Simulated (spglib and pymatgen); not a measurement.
Lu$_{3}$Ge$_{4}$: orthorhombic, a = 3.9618 Å, b = 10.4078 Å, c = 13.9918 Å, α = 90.00°, β = 90.00°, γ = 90.00°.

### Question
Give the spacings of the planes (012) and (3 1 -2) and the angle between them.

### Answer
d(012) = 5.806 Å, d(3 1 -2) = 1.288 Å, angle between normals 94.8°; both lie in the zone [-4 6 -3].

### Question
Give the spacings of the planes (1 1 -1) and (-1 -1 2) and the angle between them.

### Answer
d(1 1 -1) = 3.579 Å, d(-1 -1 2) = 3.273 Å, angle between normals 166.9°; both lie in the zone [1 -1 0].

### Question
Give the spacings of the planes (2 -2 3) and (332) and the angle between them.

### Answer
d(2 -2 3) = 1.721 Å, d(332) = 1.215 Å, angle between normals 41.6°; both lie in the zone [-13 5 12].

The structure is the DFT-relaxed one (GGA, GGA+U or r2SCAN) of Materials Project entry mp-1104514. (spglib and pymatgen; tolerance 0.01 Å.)
